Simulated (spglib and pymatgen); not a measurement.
```yaml
crystal:
  lattice:
    - [3.65568, 2.11061, 2.37652]
    - [-3.65568, 2.11061, 2.37652]
    - [0.00000, -4.22122, 2.37652]
  atoms:
    - { symbol: K, position: [0.50000, 0.50000, 0.50000] }
    - { symbol: As, position: [0.00000, 0.00000, 0.00000] }
    - { symbol: F, position: [0.27690, 0.92178, 0.23190] }
    - { symbol: F, position: [0.72310, 0.07822, 0.76810] }
    - { symbol: F, position: [0.23190, 0.27690, 0.92178] }
    - { symbol: F, position: [0.76810, 0.72310, 0.07822] }
    - { symbol: F, position: [0.92178, 0.23190, 0.27690] }
    - { symbol: F, position: [0.07822, 0.76810, 0.72310] }
```

**Question.** Compute the reciprocal basis b1, b2, b3 (a_i·b_j = 2π δ_ij).

**Answer.** rows in 1/Å:
```
 0.8594   0.4962   0.8813
-0.8594   0.4962   0.8813
 0.0000  -0.9923   0.8813
```

Zone volume 2.255 Å⁻³.

**Question.** How many irreducible k-points remain of a Γ-centred 8×8×8 mesh, with time reversal?

**Answer.** 90 of 512.

**Question.** Give a standard band path and its points in this reciprocal basis.

**Answer.** This is not unique; one that fits is the path of Hinuma et al. (seekpath, lattice type hR2): Γ–L, L–T, T–P_0, P_2–Γ, Γ–F.

| point | k1 | k2 | k3 |
|---|---|---|---|
| Γ | 0.0000 | 0.0000 | 0.0000 |
| L | 0.5000 | 0.0000 | 0.0000 |
| T | 0.5000 | -0.5000 | 0.5000 |
| P_0 | 0.3780 | -0.6220 | 0.3780 |
| P_2 | 0.3780 | 0.3780 | 0.3780 |
| F | 0.5000 | -0.5000 | 0.0000 |

Coordinates from mp-4266 of the Materials Project (computed, not measured). (spglib and pymatgen; tolerance 0.01 Å.)
